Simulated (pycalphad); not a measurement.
Effect of Mn content in Al-Mn-Mg

Source of the numbers: pycalphad with the COST 507 light-alloy database (1999); pressure 1 atm. These are 1990s assessments: newer ones move some temperatures and phases. Amounts are mole fractions of atoms.

| alloy | liquidus (°C) | first solid | solidus (°C) | phases at 327 °C |
|---|---|---|---|---|
| Al-0.3866Mn-1.071Mg (wt.%) | 654 | FCC_A1 | 643 | FCC_A1 0.98, AL12MN 0.02 |
| Al-0.5894Mn-1.07Mg (wt.%) | 654 | FCC_A1 | 642 | FCC_A1 0.96, AL12MN 0.04 |
| Al-0.7918Mn-1.069Mg (wt.%) | 654 | FCC_A1 | 642 | FCC_A1 0.95, AL12MN 0.05 |
| Al-1.175Mn-1.067Mg (wt.%) | 653 | FCC_A1 | 641 | FCC_A1 0.94, AL12MN 0.04, AL6MN 0.02 |

Database names, with the compositions (at.%) that they take in these runs: AL6MN: Al 86 Mn 14; AL12MN: Al 92 Mn 8. FCC_A1 is fcc.
